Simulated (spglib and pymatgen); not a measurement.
In7Pd3: one structure

```
In7Pd3
1.0
   -4.75840     4.75840     4.75840
    4.75840    -4.75840     4.75840
    4.75840     4.75840    -4.75840
In Pd
14 6
Direct
  0.25000   0.75000   0.50000
  0.75000   0.25000   0.50000
  0.50000   0.25000   0.75000
  0.50000   0.75000   0.25000
  0.75000   0.50000   0.25000
  0.25000   0.50000   0.75000
  0.00000   0.00000   0.32350
  0.00000   0.00000   0.67650
  0.00000   0.67650   0.00000
  0.00000   0.32350   0.00000
  0.67650   0.67650   0.67650
  0.32350   0.32350   0.32350
  0.67650   0.00000   0.00000
  0.32350   0.00000   0.00000
  0.65163   0.65163   0.00000
  0.34837   0.34837   0.00000
  0.00000   0.65163   0.65163
  0.00000   0.34837   0.34837
  0.65163   0.00000   0.65163
  0.34837   0.00000   0.34837
```

Task: Give the reciprocal lattice vectors (with 2π) and the volume of the Brillouin zone.

Result: rows in 1/Å:
```
0.0000  0.6602  0.6602
0.6602  0.0000  0.6602
0.6602  0.6602  0.0000
```

Zone volume 0.5756 Å⁻³.

Task: Reduce the Γ-centred 6×6×6 Monkhorst–Pack mesh by symmetry and time reversal: how many points are left?

Result: 16 of 216.

Coordinates from mp-568655 of the Materials Project (computed, not measured). By spglib and pymatgen, symprec 0.01 Å.
